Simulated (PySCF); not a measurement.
Gas-phase reaction: 2 SiCl2 + Cl2 + 2 BrF → 2 SiCl3F + Br2

Method: PySCF energies plus ideal-gas RRHO corrections (1 bar). † marks an energy on the PBE0/def2-TZVP geometry and frequencies; other levels use their own. 6-31G* has spherical d functions here. All species are closed-shell singlets. Br: all electrons, no relativistic terms.

PBE0/def2-QZVP† gives ΔH°(298 K) = -1280 kJ.

**Question.** What do ωB97X-V/def2-TZVP†, PBE/def2-SVP, HF/6-31G* give?

**Answer.** ωB97X-V/def2-TZVP†: -1314 kJ; PBE/def2-SVP: -1207 kJ; HF/6-31G*: -1337 kJ. For scale, ΔH°(298 K) is -1280 kJ at this level, -1284 kJ at ωB97M-V/def2-TZVP†, and runs from -1378 to -1001 kJ over the 20 levels computed.
